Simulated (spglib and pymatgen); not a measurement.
Space group P-1 (No. 2); a = 5.635 Å, b = 7.888 Å, c = 8.173 Å, α = 107.95°, β = 107.18°, γ = 95.90°

```tsv
atom	site	symmetry	x	y	z
Ca	2i	1	0.2003	0.3210	0.4496
H	2i	1	0.1738	0.0155	0.0541
H	2i	1	0.1243	0.1488	0.7597
H	2i	1	0.4042	0.6617	0.0626
H	1d	-1	0.5000	0.0000	0.0000
H	1c	-1	0.0000	0.5000	0.0000
P	2i	1	0.1970	0.7231	0.3116
P	2i	1	0.4646	0.2628	0.1421
O	2i	1	0.0547	0.8944	0.3229
O	2i	1	0.5738	0.6879	0.0342
O	2i	1	0.5279	0.2004	0.5733
O	2i	1	0.1680	0.6320	0.1028
O	2i	1	0.1901	0.1475	0.1124
O	2i	1	0.6421	0.1252	0.1394
O	2i	1	0.0477	0.5891	0.3678
O	2i	1	0.5166	0.4194	0.3167
```

Q: Expand the sites to the full conventional cell.

A: 30 atoms, in fractional coordinates:

```tsv
atom	x	y	z
Ca	0.2003	0.3210	0.4496
Ca	0.7997	0.6790	0.5504
H	0.1738	0.0155	0.0541
H	0.8262	0.9845	0.9459
H	0.1243	0.1488	0.7597
H	0.8757	0.8512	0.2403
H	0.4042	0.6617	0.0626
H	0.5958	0.3383	0.9374
H	0.5000	0.0000	0.0000
H	0.0000	0.5000	0.0000
P	0.1970	0.7231	0.3116
P	0.8030	0.2769	0.6884
P	0.4646	0.2628	0.1421
P	0.5354	0.7372	0.8579
O	0.0547	0.8944	0.3229
O	0.9453	0.1056	0.6771
O	0.4262	0.3121	0.9658
O	0.5738	0.6879	0.0342
O	0.4721	0.7996	0.4267
O	0.5279	0.2004	0.5733
O	0.1680	0.6320	0.1028
O	0.8320	0.3680	0.8972
O	0.1901	0.1475	0.1124
O	0.8099	0.8525	0.8876
O	0.3579	0.8748	0.8606
O	0.6421	0.1252	0.1394
O	0.0477	0.5891	0.3678
O	0.9523	0.4109	0.6322
O	0.4834	0.5806	0.6833
O	0.5166	0.4194	0.3167
```

Coordinates from mp-706585 of the Materials Project (computed, not measured). Analysis: spglib and pymatgen, 0.01 Å.
